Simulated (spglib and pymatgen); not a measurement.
## ZrNbC₂ in R-3m

Space group R-3m, hexagonal axes (No. 166); a = 3.2502 Å, b = 3.2502 Å, c = 15.9680 Å, α = 90.00°, β = 90.00°, γ = 120.00°

```csv
atom,site,symmetry,x,y,z
Zr,3a,-3m,0.0000,0.0000,0.0000
Nb,3b,-3m,0.0000,0.0000,0.5000
C,6c,3m,0.0000,0.0000,0.2466
```

### Question
Expand the sites to the full conventional cell.

### Answer
12 atoms, in fractional coordinates:

```json
[
 {"atom": "Zr", "x": "0.0000", "y": "0.0000", "z": "0.0000"},
 {"atom": "Zr", "x": "0.3333", "y": "0.6667", "z": "0.6667"},
 {"atom": "Zr", "x": "0.6667", "y": "0.3333", "z": "0.3333"},
 {"atom": "Nb", "x": "0.0000", "y": "0.0000", "z": "0.5000"},
 {"atom": "Nb", "x": "0.3333", "y": "0.6667", "z": "0.1667"},
 {"atom": "Nb", "x": "0.6667", "y": "0.3333", "z": "0.8333"},
 {"atom": "C", "x": "0.0000", "y": "0.0000", "z": "0.2466"},
 {"atom": "C", "x": "0.0000", "y": "0.0000", "z": "0.7534"},
 {"atom": "C", "x": "0.3333", "y": "0.6667", "z": "0.4201"},
 {"atom": "C", "x": "0.3333", "y": "0.6667", "z": "0.9133"},
 {"atom": "C", "x": "0.6667", "y": "0.3333", "z": "0.0867"},
 {"atom": "C", "x": "0.6667", "y": "0.3333", "z": "0.5799"}
]
```

Structure: Materials Project mp-1215222, relaxed with DFT. (spglib and pymatgen; tolerance 0.01 Å.)
